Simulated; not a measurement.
# G0W0 on several functionals: Ta2O5 (Pmmm), part 2 of 2

How much of the starting functional survives in the G0W0 gap of Ta2O5 (Pmmm)?

G0W0 on several functionals, plane waves, PAW. Known limits of the many-body steps: not at the basis limit; no spin-orbit coupling; coarse k mesh.

So far. Step 2 (G0W0 on LDA): The gap on the mesh goes from 0.20 eV to 1.42 eV, a correction of +1.22 eV. Between the two edge states, bare exchange in place of the xc potential would open the gap by 10.73 eV, and correlation takes back 9.51 eV.

In doubt: masses and optical values from hybrid runs of this build are listed as unsure, which bears on the screening that GW takes from such a start.

## 3. G0W0 on HSE06

The same correction from a different start measures what one shot leaves open.

This step: G0W0 on HSE06, plane waves, PAW.

Contents of input.yaml:

```yaml
crystal:
  lattice:
    - [3.677, 0.0, 0.0]
    - [0.0, 3.897, 0.0]
    - [0.0, 0.0, 6.217]
  atoms:
    - { symbol: Ta, position: [0.5, 0.0, 0.5] }
    - { symbol: Ta, position: [0.0, 0.0, 0.0] }
    - { symbol: O, position: [0.0, 0.0, 0.3219194705] }
    - { symbol: O, position: [0.0, 0.0, 0.6780805295] }
    - { symbol: O, position: [0.5, 0.5, 0.5] }
    - { symbol: O, position: [0.5, 0.0, 0.0] }
    - { symbol: O, position: [0.0, 0.5, 0.0] }
kpoints:
  mp_grid: { grid: [4, 4, 4] }
hamiltonian:
  xc: hse06
scf:
  occupations: { method: fixed }
gw:
  n_empty_bands: 705
  ecut_chi: 230.0
  qp_bands: [v2, c2]
  qp_kpoints: band_edges
  screening: { model: contour_deformation }
```

The run is started by

```
$ dft run input.yaml --threads 3 --pin off --max-ram 92160MiB --backend cuda --events-out ev --progress --plain --runs-dir out --devices 1 --max-vram 13GiB  # rebuilt from the run's record
```

Numbers of over 12 decimals in the logs are rounded to 6 here.

What it wrote:

```text
GPUs: using 1 of 1 available (devices: 1).
[...]
davidson cushion auto → on  (no smearing: the cushion is to keep the highest requested band from converging to the state above it; pin scf.eigensolver.cushion to override)
[...]
GPU FFT provider: cuFFT
GPU libraries: cuBLAS 13.8.2, cuFFT 12.4.0, cuSOLVER 12.3.4
Crystal: 7 atoms, lattice volume = 89.085 Å³
Basis set: ecut = 420 eV, 1749 PW (Γ)
Bands: 35, of which v1, the nominal top of the filled ones, is band 28 counted from 1 (27 counted from 0)
Symmetry: 8 space group operations
[...]
k-points: 27 of 64
[...]
GPU buffer pool allocated for 30375 grid points (all kernels)
[...]
SCF iter   1: F=—  HF=-22706.740242 eV  |F-HF|=—  |Δ(HF+E_count)|=         —  Δρ=1.14e-2  dr2=1.53e-1  ethr=1.77e-3  ⟨swp⟩=6.6  Hψ=4256  notcnv=0
[...]
SCF iter   7: F=-22706.707300 eV  HF=-22706.707300 eV  |F-HF|=2.06e-7  |Δ(HF+E_count)|=   2.86e-7  Δρ=5.14e-5  dr2=1.19e-6  ethr=2.06e-8  ⟨swp⟩=3.0  Hψ=2251  notcnv=0
SCF 1 stopped early in 7 iterations: F = -22706.707300 eV  dr2 = 1.19e-6
[...]
GPU FFT provider: cuFFT
GPU libraries: cuBLAS 13.8.2, cuFFT 12.4.0, cuSOLVER 12.3.4
[...]
GPU buffer pool allocated for 30375 grid points (all kernels)
[...]
Free energy (F): -22706.851124 eV
Frozen-core exchange: fock
[...]
Internal energy: -22706.851124 eV  (E = F + TS)
E sigma→0 (E₀):  -22706.851124 eV
Fermi energy:    8.211306 eV
[...]
--- Band table (eV; the first three rows and the last of 27) ---
  k-point 0: bands = [... 24 lower, 6.6380, 7.3126, 7.3851, 7.5268, 10.0318, 10.3069, 10.7070]
  k-point 1: bands = [... 24 lower, 5.9691, 7.0840, 7.3032, 7.5245, 10.3163, 10.4790, 10.8265]
  k-point 2: bands = [... 24 lower, 5.8828, 6.9734, 7.2942, 7.5220, 10.3257, 10.9453, 10.9643]
  k-point 26: bands = [... 24 lower, 4.9174, 5.5154, 7.2687, 8.2113, 10.6274, 12.7989, 13.1425]
  guard bands above this table: 4 of the run's 35 bands. The solve was not asked for them (output.publish_guard_bands: true or output.eigenvalues: true publishes all)
[...]
0    27      7.3851   -25.8834     3.8225   -22.0100  0.7614     7.3341     7.3341  root
     0    28      7.5268   -26.2366     4.1337   -22.0203  0.7564     7.4441     7.4442  root
     0    29     10.0318   -10.8574    -5.0134   -15.9819  0.8011    10.1430    10.1428  root
     0    30     10.3069   -13.0347    -4.7781   -18.0645  0.8071    10.5594    10.5587  root
    15    27      7.3697   -25.8785     4.0434   -21.8324  0.7536     7.3671     7.3671  root
    15    28      7.5953   -26.0928     4.1373   -21.9008  0.7569     7.5406     7.5407  root
    15    29     10.4806   -11.8706    -5.2824   -17.2916  0.7881    10.6194    10.6191  root
    15    30     13.3261   -15.0046    -5.3512   -20.6089  0.7393    13.5810    13.5792  root
[...]
26    27      7.2687   -26.0677     4.0711   -22.0178  0.7527     7.2899     7.2899  root
    26    28      8.2113   -26.5588     4.1319   -22.4069  0.7596     8.1914     8.1914  root
    26    29     10.6274   -12.3694    -5.5114   -18.0374  0.7814    10.7845    10.7841  root
    26    30     12.7989   -15.7609    -4.9194   -21.0603  0.7924    13.1808    13.1789  root
```

Run time: 4.2 min. Hardware: 1 × NVIDIA H100 80GB HBM3 (shared by 6 runs) with 3 threads of AMD EPYC 7R13 (Zen 3), shared host; peak memory 4 GiB; 5.7 min of CPU time.

This step gave:

- bands summed: 733
- RPA ε∞ on this mesh (eigenvalues): 3.849, 4.823, 5.790
- plane waves in the screening matrix: 699
- q-points in the mesh: 64
- G0W0 gap on the mesh: 1.708 eV
- k of the valence top: -0.5, -0.5, -0.5
- k of the conduction bottom: -0.5, 0, 0
- starting gap on the mesh: 1.481 eV
- Z at the valence top: 0.7596
- Z at the conduction bottom: 0.8056
- least direct G0W0 gap on the computed points: 1.986 eV

Against the run with 4×4×4 mesh, 705 empty bands, screening to 230 eV on LDA, the gap moves by +0.29 eV, while the start moved by +1.28 eV.

## 4. G0W0 on PBE0

This step: G0W0 on PBE0, plane waves, PAW.

Edit input.yaml of step 3 so:

```diff
@@ -16,3 +16,3 @@
 hamiltonian:
-  xc: hse06
+  xc: pbe0
 scf:
```

What it wrote:

```text
GPUs: using 1 of 1 available (devices: 1).
[...]
GPU FFT provider: cuFFT
GPU libraries: cuBLAS 13.8.2, cuFFT 12.4.0, cuSOLVER 12.3.4
Crystal: 7 atoms, lattice volume = 89.085 Å³
Basis set: ecut = 420 eV, 1749 PW (Γ)
Bands: 35, of which v1, the nominal top of the filled ones, is band 28 counted from 1 (27 counted from 0)
Symmetry: 8 space group operations
[...]
k-points: 27 of 64
[...]
15    29     10.8524   -11.8427    -5.1318   -16.8705  0.8033    10.7485    10.7483  root
    15    30     13.7248   -14.9911    -5.1574   -20.1779  0.7607    13.7542    13.7542  root
[...]
26    27      6.8726   -26.0760     3.9180   -22.4319  0.7682     7.1456     7.1465  root
    26    28      7.8177   -26.5648     3.9797   -22.8190  0.7742     8.0509     8.0514  root
    26    29     11.0071   -12.3474    -5.3536   -17.6146  0.7973    10.9208    10.9207  root
    26    30     13.1780   -15.7470    -4.7777   -20.6474  0.8063    13.3008    13.3007  root
[key lines of the parts left out:]
Free energy (F): -22702.518375 eV
Fermi energy:    7.817660 eV
```

Elapsed: 2.5 min, on 1 × NVIDIA H100 80GB HBM3 (shared by 6 runs) with 3 threads; peak memory 4 GiB; 3.1 min of CPU time.

This step gave:

* bands summed: 733
* RPA ε∞ on this mesh (eigenvalues): 3.586, 4.464, 5.205
* plane waves in the screening matrix: 699
* G0W0 gap on the mesh: 1.950 eV
* k of the valence top: -0.5, -0.5, -0.5
* k of the conduction bottom: -0.5, 0, 0
* starting gap on the mesh: 2.228 eV
* least direct G0W0 gap on the computed points: 2.251 eV

Against the run with 4×4×4 mesh, 705 empty bands, screening to 230 eV on HSE06, the gap moves by +0.24 eV, while the start moved by +0.75 eV.

## 5. The starts together

All on the 4×4×4 mesh with 705 empty bands and screening to 230 eV. Times are wall times on 1 × NVIDIA H100 80GB HBM3 (shared by 6 runs) with 3 threads of AMD EPYC 7R13 (Zen 3), shared host, good to a factor of about two.

```tsv
start	starting gap (eV)	shift (eV)	G0W0 gap (eV)	RPA ε∞ (harmonic mean)	Z (valence, conduction)	time
LDA	0.20	+1.22	1.42	7.46	0.69, 0.74	1.8 min
HSE06	1.48	+0.23	1.71	4.69	0.76, 0.81	4.2 min
PBE0	2.23	−0.28	1.95	4.32	0.77, 0.82	2.5 min
```

How the two edges are built up, in eV (the quasiparticle level is the starting level plus Σx plus Σc less Vxc):

```tsv
run	edge	start	Σx	Σc	Vxc	Z	QP
LDA	valence top	8.82	-26.41	4.57	-21.36	0.69	8.33
LDA	conduction bottom	9.02	-12.84	-4.95	-18.52	0.74	9.75
HSE06	valence top	8.21	-26.56	4.13	-22.41	0.76	8.19
HSE06	conduction bottom	9.69	-12.49	-4.63	-17.33	0.81	9.90
PBE0	valence top	7.82	-26.56	3.98	-22.82	0.77	8.05
PBE0	conduction bottom	10.05	-12.46	-4.51	-16.93	0.82	10.00
```

For a hybrid start, Vxc holds its share of exact exchange.

## 6. Outcome

```
G0W0@LDA     : 1.42 eV (start 0.20 eV)
G0W0@HSE06   : 1.71 eV (start 1.48 eV)
G0W0@PBE0    : 1.95 eV (start 2.23 eV)
known limits : not at the basis limit; no spin-orbit coupling; coarse k mesh
```

In words: The starting gaps span 2.03 eV and the G0W0 gaps 0.53 eV. Between LDA and PBE0, 0.53 eV of the 2.03 eV survives, 26 %. On PBE0 the correction is negative: that start lies above its own G0W0 value. The smallest correction, +0.23 eV, is on HSE06, the start nearest to reproducing itself, though another is as near within the errors. Bands and cutoff are finite, so the gap is not at the basis limit. The miss can reach some tenths of an eV and take either sign; the mesh is an error of its own. The 4×4×4 mesh is coarse for this cell (its supercell is 15 Å along the shortest edge). The RPA ε∞ on it, from the LDA start, is 5.85, 7.15 and 10.96; such meshes misread the long-range screening, most where the gap is narrow. The program warns that the mesh is coarse for exact exchange, which bears on the hybrid start's gap. The many-body steps are scalar-relativistic: spin-orbit coupling is not in them.

[Paths, hosts, dates, memory and timing lines, banners, echoed tables and standing remarks are left out of the program output.]

[Logs are printed without paths, hosts, clocks, repeated set-up lines and the standing remarks that a program may print on its own settings, such as how far it seeks lower states.]

[Runs of the session that timed out or met a known fault of the program may be left out.]

[Cells called generated may have been cut or substituted from an entry of the Crystallography Open Database or the Materials Project.]

[Hosts, paths, dates, database ids (printed as entryN), source tags and the programs' standing remarks are cut or masked in the printed files.]
